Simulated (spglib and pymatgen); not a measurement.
```yaml
crystal:
  lattice:
    - [-2.10244, 2.10244, 3.84077]
    - [2.10244, -2.10244, 3.84077]
    - [2.10244, 2.10244, -3.84077]
  atoms:
    - { symbol: Li, position: [0.75000, 0.25000, 0.50000] }
    - { symbol: Li, position: [0.25000, 0.75000, 0.50000] }
    - { symbol: Li, position: [0.50000, 0.50000, 0.00000] }
    - { symbol: Hg, position: [0.00000, 0.00000, 0.00000] }
```

Compute the reciprocal basis b1, b2, b3 (a_i·b_j = 2π δ_ij).

rows in 1/Å:
```
0.0000  1.4943  0.8180
1.4943  0.0000  0.8180
1.4943  1.4943  0.0000
```

Zone volume 3.653 Å⁻³.

Reduce the Γ-centred 8×8×8 Monkhorst–Pack mesh by symmetry and time reversal: how many points are left?

59 of 512.

The structure is the DFT-relaxed one (GGA, GGA+U or r2SCAN) of Materials Project entry mp-976047. By spglib and pymatgen, symprec 0.01 Å.
